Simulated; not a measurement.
# Hyperfine shifts in LiMnPH2O5 from spin-polarised DFT

Wanted: contact shifts and dipolar anisotropies of 7Li, 31P and 1H in paramagnetic LiMnPH2O5 at 298 K.

Calculated with an electronic-structure code; DFT, PBEsol+U, plane-wave PAW, default files (PAW set soft_2), collinear spin, scalar-relativistic.

## Step 1: Starting point

The structure is orthorhombic, space group Pmn2_1 (No. 31). Conventional cell: a = 5.653 Å, b = 8.357 Å, c = 4.855 Å, α = 90.00°, β = 90.00°, γ = 90.00°. Nearest to Mn lie 6 O at 2.10 to 2.35 Å. Nearest to P lie 4 O at 1.52 to 1.58 Å. O has 1 P at 1.58 Å and 1 H at 1.78 Å and 2 Mn at 2.14 to 2.29 Å nearest. Nearest to O lie 2 H at 1.00 Å and 1 Li at 1.92 Å and 1 Mn at 2.35 Å. Nearest to O lie 1 P at 1.53 Å and 1 Mn at 2.10 Å. O has 1 P at 1.52 Å and 1 Li at 1.77 Å nearest. Farther neighbours and most contacts between anions are not listed.

The cell is a computed entry of the Materials Project; it need not be the form that is stable at ambient conditions. The atoms were relaxed beforehand at this level of theory at fixed cell, with all moments parallel.

## Step 2: All moments parallel

With all Mn moments parallel, the spin density at each nucleus is that of the fully magnetised paramagnet. A Hubbard U holds the open shell closer to the ion than the plain functional does, which changes how much spin reaches the ligands.

The input, input.yaml:

```yaml
crystal:
  lattice:
    - [4.8551790066, 0.0, 0.0]
    - [0.0, 5.6530420068, 0.0]
    - [-0.0006527768, 0.0, 8.3567069862]
  atoms:
    - { symbol: Mn, position: [0.6309364932, 0.5, 0.9764507978], spin: 5.0 }
    - { symbol: Mn, position: [0.1309522884, 0.0, 0.0235533652], spin: 5.0 }
    - { symbol: P, position: [0.7017193283, 0.0, 0.7808323104] }
    - { symbol: P, position: [0.2017637599, 0.5, 0.2191685401] }
    - { symbol: O, position: [0.3498416093, 0.2805150113, 0.1388367862] }
    - { symbol: O, position: [0.8498121571, 0.2194866449, 0.8611644612] }
    - { symbol: O, position: [0.8498121571, 0.7805133551, 0.8611644612] }
    - { symbol: O, position: [0.3498416093, 0.7194849887, 0.1388367862] }
    - { symbol: O, position: [0.7835892346, 0.0, 0.218531553] }
    - { symbol: O, position: [0.2835437133, 0.5, 0.7814730088] }
    - { symbol: O, position: [0.3964194612, 0.0, 0.8255273808] }
    - { symbol: O, position: [0.8964550136, 0.5, 0.1744688504] }
    - { symbol: O, position: [0.7411497266, 0.0, 0.6002931861] }
    - { symbol: O, position: [0.2412300509, 0.5, 0.3997074637] }
    - { symbol: Li, position: [0.9516637793, 0.0, 0.4267451765] }
    - { symbol: Li, position: [0.4516879006, 0.5, 0.5732902844] }
    - { symbol: H, position: [0.1566958163, 0.3615600866, 0.797204547] }
    - { symbol: H, position: [0.6567385424, 0.138439024, 0.202798747] }
    - { symbol: H, position: [0.6567385424, 0.861560976, 0.202798747] }
    - { symbol: H, position: [0.1566958163, 0.6384399134, 0.797204547] }
magnetization:
  spin_polarized: true
kpoints:
  mp_grid: { grid: [5, 4, 3] }
scf:
  lower_state_search: "off"
  occupations: { method: fermi_dirac, width: 0.02 }
hamiltonian:
  xc: pbesol
  hubbard: [{ species: Mn, l: d, u_eff: 3.9 }]
output:
  efg:
    contact_densities: true
    quadrupole_moments_barn: { Mn: 0.33, O: -0.02558, Li: -0.0401, H: 0.00285783 }
  forces: false
  write_density: true
  write_potential: true
  elf: true
  volumetric_format: npy
```

The run is started by

```sh
$ dft run input.yaml --threads 4 --pin off --max-ram 16384MiB --backend cpu --events-out ev --progress --plain --runs-dir out
```

Numbers of over 12 decimals in the logs are rounded to 6 here.

The program printed:

```text
[a pick of lines, long numbers rounded; other set-up, energy and force rows are left out]
Functional definition: PBEsol
Crystal: 20 atoms, lattice volume = 229.363 Å³
Basis set: ecut = 420 eV, 4485 PW (Γ)
Symmetry: 2 space group operations
Magnetic group: BNS 6.18 (UNI 25), of the structure as read, at distance tolerance 6.1e-5 Å
k-points: 24 of 60 (time reversal used)
Functional: x = pbesol(κ = 0.804, μ = 0.123457), c = pbesol(β = 0.046)
SCF iter   1: F=—  HF=-15330.140882 eV  |F-HF|=—  |Δ(HF+E_count)|=         —  Δρ=3.36e-1 (↑1.02e-1 ↓3.36e-1)  dr2=5.92e2  dr2_m=3.62e1  M=1.999 μB ∫|m|=3.256 μB  β_m=0.30  ethr=3.10e-3  ⟨swp⟩=6.8  Hψ=17438  notcnv=0  defer=192
preconditioner: auto → Kerker (q_TF=auto, 2.414 Å⁻¹)  [metal: Δε(μ)=0.025 eV  Ē_g=15.251 eV  σ=0.020 eV  W_gap=0.29  n_scr=52 (ndim 8)  ℏωp=23.3 eV  f_vac=0.093  D(μ)=8.19/eV (n_scr^D=56)]
SCF iter   2: F=—  HF=-15311.581101 eV  |F-HF|=—  |Δ(HF+E_count)|=    1.86e1  Δρ=7.30e-2 (↑7.30e-2 ↓6.40e-2)  dr2=3.15e1  dr2_m=1.71e-1  M=10.000 μB ∫|m|=10.017 μB  β_m=0.30  ethr=3.10e-3  ⟨swp⟩=5.5  Hψ=11553  notcnv=0  defer=718
preconditioner: auto → Resta (q_TF=auto, 2.414 Å⁻¹)  ε∞=3.1  [insulator: Δε(μ)=2.533 eV  Ē_g=16.064 eV  σ=0.020 eV  W_gap=1.00  n_scr=52 (ndim 8)  ℏωp=23.3 eV  f_vac=0.070  D(μ)=0.00/eV (n_scr^D=0)  ε∞_Penn≈3.1]
SCF iter   3: F=—  HF=-15304.056544 eV  |F-HF|=—  |Δ(HF+E_count)|=    7.52e0  Δρ=3.58e-2 (↑3.50e-2 ↓3.58e-2)  dr2=8.75e0  dr2_m=7.35e-2  M=10.000 μB ∫|m|=10.011 μB  β_m=0.30  ethr=3.10e-3  ⟨swp⟩=3.7  Hψ=7890  notcnv=0  defer=740
SCF iter   4: F=—  HF=-15302.388608 eV  |F-HF|=—  |Δ(HF+E_count)|=    1.67e0  Δρ=2.05e-2 (↑1.67e-2 ↓2.05e-2)  dr2=2.29e0  dr2_m=9.49e-2  M=10.000 μB ∫|m|=10.003 μB  β_m=0.43  ethr=3.10e-3  ⟨swp⟩=2.7  Hψ=7544  notcnv=0  defer=748
SCF iter   5: F=—  HF=-15302.455513 eV  |F-HF|=—  |Δ(HF+E_count)|=   6.69e-2  Δρ=8.95e-3 (↑7.50e-3 ↓8.95e-3)  dr2=4.14e-1  dr2_m=3.48e-2  M=10.000 μB ∫|m|=10.003 μB  β_m=0.67  ethr=2.08e-3  ⟨swp⟩=3.5  Hψ=6469  notcnv=0  defer=752
SCF iter   6: F=—  HF=-15302.613975 eV  |F-HF|=—  |Δ(HF+E_count)|=   1.58e-1  Δρ=1.74e-3 (↑1.74e-3 ↓1.14e-3)  dr2=1.76e-2  dr2_m=5.52e-4  M=10.000 μB ∫|m|=10.006 μB  β_m=0.77  ethr=3.76e-4  ⟨swp⟩=3.9  Hψ=6765  notcnv=0  defer=744
SCF iter   7: F=—  HF=-15302.629607 eV  |F-HF|=—  |Δ(HF+E_count)|=   1.56e-2  Δρ=9.32e-4 (↑9.32e-4 ↓6.80e-4)  dr2=5.22e-3  dr2_m=1.37e-4  M=10.000 μB ∫|m|=10.005 μB  β_m=0.73  ethr=1.60e-5  ⟨swp⟩=3.7  Hψ=7474  notcnv=0  defer=743
SCF iter   8: F=—  HF=-15302.632691 eV  |F-HF|=—  |Δ(HF+E_count)|=   3.08e-3  Δρ=2.70e-4 (↑2.69e-4 ↓2.70e-4)  dr2=9.79e-4  dr2_m=5.09e-6  M=10.000 μB ∫|m|=10.006 μB  β_m=0.86  ethr=4.74e-6  ⟨swp⟩=2.6  Hψ=6270  notcnv=0  defer=743
SCF iter   9: F=—  HF=-15302.634901 eV  |F-HF|=—  |Δ(HF+E_count)|=   2.21e-3  Δρ=1.88e-4 (↑1.79e-4 ↓1.88e-4)  dr2=2.84e-4  dr2_m=1.45e-6  M=10.000 μB ∫|m|=10.005 μB  β_m=0.76  ethr=8.90e-7  ⟨swp⟩=3.0  Hψ=6076  notcnv=0  defer=743
SCF iter  10: F=—  HF=-15302.635083 eV  |F-HF|=—  |Δ(HF+E_count)|=   1.83e-4  Δρ=6.76e-5 (↑6.76e-5 ↓6.20e-5)  dr2=3.36e-5  dr2_m=2.20e-7  M=10.000 μB ∫|m|=10.005 μB  β_m=0.71  ethr=2.58e-7  ⟨swp⟩=2.4  Hψ=5625  notcnv=0  defer=743
SCF iter  11: F=—  HF=-15302.635060 eV  |F-HF|=—  |Δ(HF+E_count)|=   2.34e-5  Δρ=1.94e-5 (↑1.94e-5 ↓1.59e-5)  dr2=3.53e-6  dr2_m=5.93e-8  M=10.000 μB ∫|m|=10.005 μB  β_m=0.85  ethr=3.05e-8  ⟨swp⟩=2.5  Hψ=5681  notcnv=0  defer=743
SCF iter  12: F=—  HF=-15302.635071 eV  |F-HF|=—  |Δ(HF+E_count)|=   1.10e-5  Δρ=1.61e-5 (↑1.61e-5 ↓1.55e-5)  dr2=1.77e-6  dr2_m=3.89e-9  M=10.000 μB ∫|m|=10.005 μB  β_m=0.71  ethr=3.21e-9  ⟨swp⟩=2.8  Hψ=5604  notcnv=0  defer=743
SCF iter  13: F=—  HF=-15302.635071 eV  |F-HF|=—  |Δ(HF+E_count)|=   1.95e-7  Δρ=5.22e-6 (↑5.22e-6 ↓5.04e-6)  dr2=2.22e-7  dr2_m=5.36e-10  M=10.000 μB ∫|m|=10.005 μB  β_m=0.67  ethr=1.61e-9  ⟨swp⟩=2.1  Hψ=5217  notcnv=0  defer=743
SCF iter  14: F=-15302.635071 eV  HF=-15302.635071 eV  |F-HF|=2.83e-8  |Δ(HF+E_count)|=   2.69e-7  Δρ=1.98e-6 (↑1.98e-6 ↓1.13e-6)  dr2=1.40e-8  dr2_m=1.33e-9  M=10.000 μB ∫|m|=10.005 μB  ethr=9.09e-11  ⟨swp⟩=15.1  Hψ=20591  notcnv=0
SCF 1 converged in 14 iterations: F = -15302.635071 eV  dr2 = 1.40e-8
SCF converged after 14 iterations
Magnetization: 10.0000 μB (60.0000 up, 50.0000 down)
Absolute magnetization: 10.0056 μB (∫|ρ↑−ρ↓|, with the PAW one-centre terms)
Per-site moments (μB) at R_I (Å): [(4.172713, 0.865252), (4.172775, 0.865276), (0.00531142, 0.627340), (0.00531202, 0.627336), (0.033058, 0.653144), (0.033056, 0.653142), (0.033056, 0.653142), (0.033058, 0.653144), (0.00627419, 0.414362), (0.00627458, 0.414365), (0.023016, 0.630567), (0.023018, 0.630565), (0.00614918, 0.627340), (0.00614924, 0.627336), (0.000179274, 0.731909), (0.00017923, 0.731888), (0.00048458, 0.414365), (0.000484425, 0.414362), (0.000484425, 0.414362), (0.00048458, 0.414365)]
Free energy (F): -15302.635071 eV
Fermi energy:    5.404049 eV
--- PAW observables at the nuclei: V_zz in 10²¹ V/m², potentials from the cell's mean, atoms counted from 1 ---
  atom   1  Mn V_zz =    -0.749826   η = 0.1361   by run symmetry: allowed   C_q = -5.9831 MHz
            electrostatic potential = -3023.777822 V   contact ρ = 87572.446485 e/Å³   contact ρ_s (e/Å³): all electrons -4.704484, valence +5.286480
  atom   2  Mn V_zz =    -0.749749   η = 0.1412   by run symmetry: allowed   C_q = -5.9825 MHz
            electrostatic potential = -3023.777749 V   contact ρ = 87572.446430 e/Å³   contact ρ_s (e/Å³): all electrons -4.704472, valence +5.286497
  atom   3  P  V_zz =    -2.667123   η = 0.7049   by run symmetry: allowed
            electrostatic potential = -1487.668023 V   contact ρ = 15950.112196 e/Å³   contact ρ_s (e/Å³): all electrons +0.353395, valence +0.345977
  atom   4  P  V_zz =    -2.667355   η = 0.7051   by run symmetry: allowed
            electrostatic potential = -1487.668101 V   contact ρ = 15950.112030 e/Å³   contact ρ_s (e/Å³): all electrons +0.353452, valence +0.346033
  atom   5  O  V_zz =    +7.940199   η = 0.3317   by run symmetry: allowed   C_q = -4.9112 MHz
            electrostatic potential = -618.227982 V   contact ρ = 2142.758955 e/Å³   contact ρ_s (e/Å³): all electrons +0.650382, valence +0.701028
  atom   6  O  V_zz =    +7.939857   η = 0.3317   by run symmetry: allowed   C_q = -4.9110 MHz
            electrostatic potential = -618.227893 V   contact ρ = 2142.759151 e/Å³   contact ρ_s (e/Å³): all electrons +0.650387, valence +0.701027
  atom   7  O  V_zz =    +7.939857   η = 0.3317   by run symmetry: allowed   C_q = -4.9110 MHz
            electrostatic potential = -618.227893 V   contact ρ = 2142.759151 e/Å³   contact ρ_s (e/Å³): all electrons +0.650387, valence +0.701027
  atom   8  O  V_zz =    +7.940199   η = 0.3317   by run symmetry: allowed   C_q = -4.9112 MHz
            electrostatic potential = -618.227982 V   contact ρ = 2142.758955 e/Å³   contact ρ_s (e/Å³): all electrons +0.650382, valence +0.701028
  atom   9  O  V_zz =   -10.757641   η = 0.7744   by run symmetry: allowed   C_q = +6.6538 MHz
            electrostatic potential = -617.054291 V   contact ρ = 2140.845310 e/Å³   contact ρ_s (e/Å³): all electrons +0.298253, valence +0.311954
  atom  10  O  V_zz =   -10.758209   η = 0.7743   by run symmetry: allowed   C_q = +6.6542 MHz
            electrostatic potential = -617.054153 V   contact ρ = 2140.845223 e/Å³   contact ρ_s (e/Å³): all electrons +0.298272, valence +0.311974
  atom  11  O  V_zz =    +8.843064   η = 0.0048   by run symmetry: allowed   C_q = -5.4696 MHz
            electrostatic potential = -618.877520 V   contact ρ = 2142.678467 e/Å³   contact ρ_s (e/Å³): all electrons +0.468775, valence +0.502831
  atom  12  O  V_zz =    +8.843137   η = 0.0049   by run symmetry: allowed   C_q = -5.4697 MHz
            electrostatic potential = -618.877650 V   contact ρ = 2142.678264 e/Å³   contact ρ_s (e/Å³): all electrons +0.468787, valence +0.502846
  atom  13  O  V_zz =    +7.900891   η = 0.2212   by run symmetry: allowed   C_q = -4.8869 MHz
            electrostatic potential = -618.918389 V   contact ρ = 2142.514994 e/Å³   contact ρ_s (e/Å³): all electrons +0.045486, valence +0.058091
  atom  14  O  V_zz =    +7.901065   η = 0.2212   by run symmetry: allowed   C_q = -4.8870 MHz
            electrostatic potential = -618.918578 V   contact ρ = 2142.514711 e/Å³   contact ρ_s (e/Å³): all electrons +0.045486, valence +0.058091
  atom  15  Li V_zz =    -0.359873   η = 0.4059   by run symmetry: allowed   C_q = +0.3489 MHz
            electrostatic potential = -165.640727 V   contact ρ = 92.964598 e/Å³   contact ρ_s (e/Å³): all electrons +0.001313, valence +0.001296
  atom  16  Li V_zz =    -0.359818   η = 0.4059   by run symmetry: allowed   C_q = +0.3489 MHz
            electrostatic potential = -165.640873 V   contact ρ = 92.964599 e/Å³   contact ρ_s (e/Å³): all electrons +0.001312, valence +0.001295
  atom  17  H  V_zz =    +2.906331   η = 0.0666   by run symmetry: allowed   C_q = +0.2008 MHz
            electrostatic potential = -35.578199 V   contact ρ = 2.662054 e/Å³   contact ρ_s (e/Å³): all electrons +0.003706, valence +0.003702
  atom  18  H  V_zz =    +2.906485   η = 0.0666   by run symmetry: allowed   C_q = +0.2008 MHz
            electrostatic potential = -35.578357 V   contact ρ = 2.662097 e/Å³   contact ρ_s (e/Å³): all electrons +0.003705, valence +0.003701
  atom  19  H  V_zz =    +2.906485   η = 0.0666   by run symmetry: allowed   C_q = +0.2008 MHz
            electrostatic potential = -35.578357 V   contact ρ = 2.662097 e/Å³   contact ρ_s (e/Å³): all electrons +0.003705, valence +0.003701
  atom  20  H  V_zz =    +2.906331   η = 0.0666   by run symmetry: allowed   C_q = +0.2008 MHz
            electrostatic potential = -35.578199 V   contact ρ = 2.662054 e/Å³   contact ρ_s (e/Å³): all electrons +0.003706, valence +0.003702
--- Band table (eV; the first three rows and the last of 48) ---
  k-point 0 ↑: bands = ["-76.1896", "-76.1894", "-45.0823", "-45.0794", "-45.0780", "-45.0762", "-45.0662", "-45.0655", "-40.3403", "-40.3398", "-17.2989", "-17.1299", "-16.5634", "-16.5086", "-14.6782", "-14.6607", "-14.5607", "-14.5417", "-14.2675", "-14.2636", "-4.8576", "-4.6823", "-4.4502", "-4.3945", "-3.0989", "-2.8173", "-2.6456", "-2.4213", "-2.3756", "-1.9291", "-1.7373", "-1.4876", "-1.3556", "-1.1297", "- [...]
  k-point 1 ↑: bands = ["-76.1896", "-76.1894", "-45.0823", "-45.0794", "-45.0780", "-45.0762", "-45.0662", "-45.0655", "-40.3403", "-40.3398", "-17.2963", "-17.1329", "-16.5614", "-16.5108", "-14.6783", "-14.6606", "-14.5556", "-14.5447", "-14.2716", "-14.2607", "-4.8499", "-4.6989", "-4.4526", "-4.3933", "-3.1013", "-2.8215", "-2.6556", "-2.4471", "-2.3888", "-1.9043", "-1.7170", "-1.5357", "-1.3298", "-1.1299", "- [...]
  k-point 2 ↑: bands = ["-76.1896", "-76.1894", "-45.0817", "-45.0789", "-45.0786", "-45.0766", "-45.0661", "-45.0656", "-40.3403", "-40.3399", "-17.2274", "-17.0889", "-16.6403", "-16.5827", "-14.6674", "-14.6576", "-14.5508", "-14.5365", "-14.2693", "-14.2649", "-5.0138", "-4.9471", "-4.1258", "-4.0072", "-3.0109", "-2.9065", "-2.8121", "-2.7141", "-2.1181", "-1.7747", "-1.5927", "-1.5036", "-1.3246", "-0.9488", "- [...]
  k-point 23 ↓: bands = ["-71.1718", "-71.1718", "-40.3397", "-40.3395", "-40.1568", "-40.1568", "-40.1453", "-40.1453", "-40.1305", "-40.1305", "-16.9375", "-16.9374", "-16.6528", "-16.6528", "-14.6333", "-14.6332", "-14.5159", "-14.5157", "-14.2464", "-14.2461", "-4.6248", "-4.6248", "-3.9273", "-3.9263", "-2.6431", "-2.6402", "-1.9570", "-1.9501", "-1.7344", "-1.7147", "-1.4813", "-1.4790", "-0.5416", "-0.5289", " [...]
Occupation matrices written to <dir>
```

Wall time 21 s (4 threads of Intel Xeon 6975P-C (Granite Rapids), shared host); peak memory 1.2 GiB; 78 s of CPU time.

The cell holds 10.00 μB on 2 Mn, so S = 2.50. The contact field is B = (2μ₀/3) μB ρ_s, 7.769 T for 1 e/Å³, and A_iso = γB/(2πS) sums over all ions. The valence part leaves out the polarisation of the shells that the files keep in the core (H has none; for Li and Na most or all inner electrons count as valence):

```tsv
site	atom	atoms in cell	links to Mn	field (T)	valence part (T)	A_iso (MHz)
Li	15	2	1 Mn through links of 109° (1)	0.0102	0.0101	0.0675
P	3	2	4 Mn through links of 96° (2), 123° (2) and 142° (1)	2.75	2.69	18.9
H	17	4	1 Mn through links of 110° (1)	0.0288	0.0288	0.490
O(1)	5	4	bonded to 2 Mn at 2.14 to 2.29 Å	5.05	5.45	-11.7
O(2)	9	2	bonded to 1 Mn at 2.35 Å	2.32	2.42	-5.35
O(3)	11	2	bonded to 1 Mn at 2.10 Å	3.64	3.91	-8.41
O(4)	13	2	no Mn within 3.2 Å	0.353	0.451	-0.816
```

Spin density in the ac plane at fractional y = 0.000, with atoms of Mn and P and O and Li within 0.2 Å of it.

Ten even steps from '_' (0.0 e/Å³) to '@' (7.1 e/Å³), each cell a mean:
```
__::--..____________________
____________________________
____________________________
____________________________
____________________________
____________________________
____________________________
____________________________
____________________________
____________________________
____________________________
____________________________
____________________________
____________________________
____________________________
____________________________
____________________________
____________________________
____________________________
____________________________
____________________________
__::::______________________
..**##::____________________
::%%@@--____________________
```
Columns run along a (4.9 Å), rows up along c (8.4 Å). Atoms in or near the plane, at fractional coordinates: Mn at (0.13, 0.02), P at (0.70, 0.78), O at (0.78, 0.22), O at (0.40, 0.83), O at (0.74, 0.60), Li at (0.95, 0.43).

## Step 3: Spin flips

Above the ordering point the moments are not free: their couplings set the Weiss constant, which scales every shift. Reversing one ion measures these couplings, and shows at once how much of each shift that ion sends.

Changes to input.yaml since step 2:

```diff
@@ -6,4 +6,4 @@
   atoms:
-    - { symbol: Mn, position: [0.6309364932, 0.5, 0.9764507978], spin: 5.0 }
-    - { symbol: Mn, position: [0.1309522884, 0.0, 0.0235533652], spin: 5.0 }
+    - { symbol: Mn, position: [0.6309364932, 0.5, 0.9764507978], spin: -4.2 }
+    - { symbol: Mn, position: [0.1309522884, 0.0, 0.0235533652], spin: 4.2 }
     - { symbol: P, position: [0.7017193283, 0.0, 0.7808323104] }
@@ -41,5 +41 @@
   forces: false
-  write_density: true
-  write_potential: true
-  elf: true
-  volumetric_format: npy
```

The program printed:

```text
[a pick of lines, long numbers rounded; other set-up, energy and force rows are left out]
[...]
atom   1  Mn V_zz =    -0.746642   η = 0.1454   by run symmetry: allowed   C_q = -5.9577 MHz
[...]
atom   2  Mn V_zz =    -0.746574   η = 0.1505   by run symmetry: allowed   C_q = -5.9572 MHz
[...]
atom   3  P  V_zz =    -2.677384   η = 0.7041   by run symmetry: allowed
[...]
atom   4  P  V_zz =    -2.677621   η = 0.7043   by run symmetry: allowed
[...]
atom   5  O  V_zz =    +7.908390   η = 0.3373   by run symmetry: allowed   C_q = -4.8915 MHz
[...]
atom   6  O  V_zz =    +7.908052   η = 0.3373   by run symmetry: allowed   C_q = -4.8913 MHz
[...]
atom   7  O  V_zz =    +7.908052   η = 0.3373   by run symmetry: allowed   C_q = -4.8913 MHz
[...]
atom   8  O  V_zz =    +7.908390   η = 0.3373   by run symmetry: allowed   C_q = -4.8915 MHz
[...]
atom  10  O  V_zz =   -10.763050   η = 0.7735   by run symmetry: allowed   C_q = +6.6572 MHz
[...]
atom  11  O  V_zz =    +8.847945   η = 0.0030   by run symmetry: allowed   C_q = -5.4726 MHz
[...]
atom  12  O  V_zz =    +8.848015   η = 0.0030   by run symmetry: allowed   C_q = -5.4727 MHz
[...]
atom  13  O  V_zz =    +7.895058   η = 0.2214   by run symmetry: allowed   C_q = -4.8833 MHz
[...]
atom  14  O  V_zz =    +7.895227   η = 0.2214   by run symmetry: allowed   C_q = -4.8834 MHz
[...]
atom  15  Li V_zz =    -0.359886   η = 0.4062   by run symmetry: allowed   C_q = +0.3490 MHz
[...]
atom  16  Li V_zz =    -0.359832   η = 0.4062   by run symmetry: allowed   C_q = +0.3489 MHz
[...]
atom  17  H  V_zz =    +2.906558   η = 0.0666   by run symmetry: allowed   C_q = +0.2008 MHz
[...]
atom  18  H  V_zz =    +2.906712   η = 0.0665   by run symmetry: allowed   C_q = +0.2009 MHz
[...]
atom  19  H  V_zz =    +2.906712   η = 0.0665   by run symmetry: allowed   C_q = +0.2009 MHz
[...]
atom  20  H  V_zz =    +2.906558   η = 0.0666   by run symmetry: allowed   C_q = +0.2008 MHz
[...]
Occupation matrices written to <dir>
```

The job ended after 19 s (4 threads; peak memory 1.3 GiB).

(Continued in part 2 of 2.)

[Logs are printed without paths, hosts, clocks, repeated set-up lines and the standing remarks that a program may print on its own settings, such as how far it seeks lower states.]

[Hosts, paths, dates, database ids (printed as entryN), source tags and the programs' standing remarks are cut or masked in the printed files.]
